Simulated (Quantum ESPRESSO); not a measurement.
# Convergence study of the plane-wave cutoff for GaAs (Imm2, 2 atoms in the cell)

```
GaAs
1.0
   -2.48548     2.63960     1.48929
    2.48548    -2.63960     1.48929
    2.48548     2.63960    -1.48929
Ga As
1 1
Cartesian
  0.00000   2.63960   0.35400
  0.00000   0.00000   2.83686
```

Level of theory: LDA (PZ), GBRV 1.5 ultrasoft (LDA) pseudopotentials (plane waves; Quantum ESPRESSO).

Base settings: ecutwfc = 50 Ry; ecutrho = 250 Ry; occupations = smearing; smearing = gauss; degauss = 0.0073499 Ry; potentials = {Ga: ga_lda_v1.4.uspp.F.UPF, As: as_lda_v1.uspp.F.UPF}; K_POINTS = automatic 5 5 5 0 0 0; conv_thr = 1e-10 Ry; mixing_beta = 0.7.

Moved along: ecutrho.

The second cell is the first with its lattice scaled by 0.98.

The mesh stays at the base's, so the ladder's end is converged at best in this setting alone.

Only quantities that move along the ladder and can be compared are tabulated.

The count of work is k-points × plane waves × bands × iterations; it is no time. Core times come from one kind of shared machine, to one figure; runs under 30 s give none.

The starting cell comes from a database of computed structures (which also holds hypothetical and non-ambient phases and stackings), without a prior relaxation at this level. Its lattice was rescaled by up to half a per cent. One atom was moved a little off its site on purpose. In the base run, with a pressure of about -6 GPa the cell is away from its equilibrium volume at this level. The run gives no clean gap (levels at the Fermi energy touch, overlap or are partly filled at this smearing), which alone does not show that the compound is a metal. Without a gap this mesh is coarse (it stands for a supercell whose shortest vector is 15 Å).

| ecutwfc | free energy less the last step's (meV/atom) | energy of the compressed cell less the first (meV/atom) | pressure (GPa) | largest difference of a force vector from the last step's (eV/Å) | count of work / last | core time / last (rough) |
|---|---|---|---|---|---|---|
| 17.5 Ry | 11945.12 | 76.60 | -446.80 | 0.010 | 0.062 | – |
| 20 Ry | 4571.99 | -49.82 | -201.28 | 0.007 | 0.069 | – |
| 25 Ry | 575.78 | -18.63 | -39.75 | 0.004 | 0.098 | – |
| 28 Ry | 157.99 | -27.29 | -15.42 | 0.001 | 0.10 | – |
| 30 Ry | 77.17 | -26.65 | -8.99 | 0.000 | 0.13 | – |
| 40 Ry | 41.67 | -27.16 | -5.94 | 0.000 | 0.18 | – |
| 45 Ry | 30.15 | -27.26 | -5.95 | 0.000 | 0.21 | – |
| 50 Ry | 23.69 | -27.26 | -5.68 | 0.000 | 0.25 | – |
| 55 Ry | 21.90 | -27.32 | -5.57 | 0.000 | 0.29 | – |
| 60 Ry | 20.58 | -27.34 | -5.62 | 0.000 | 0.35 | 0.4 |
| 68 Ry | 15.97 | -27.37 | -5.77 | 0.000 | 0.39 | – |
| 88 Ry | 6.19 | -27.42 | -5.58 | 0.000 | 0.63 | 0.5 |
| 120 Ry | 0.00 | -27.42 | -5.61 | 0.000 | 1.0 | 1 |

Coarsest ecutwfc that holds the pressure within 0.5 GPa of the last step, with all finer ones: 40 Ry, at 0.18 of the last step's count of work; the step before is off by 3.4 GPa.

Coarsest ecutwfc that holds the energy of the compressed cell less the first within 0.2 meV/atom of the last step, with all finer ones: 45 Ry, at 0.21 of the last step's count of work; the step before is off by 0.26 meV/atom.

Coarsest ecutwfc that holds the free energy within 5 meV/atom: not settled: the last two steps still differ by 6.2 meV/atom, over half the tolerance, so the ladder does not show it.

At the lowest cutoff the pressure lies 441 GPa under the last step's, the usual sign of Pulay stress in an incomplete plane-wave basis.
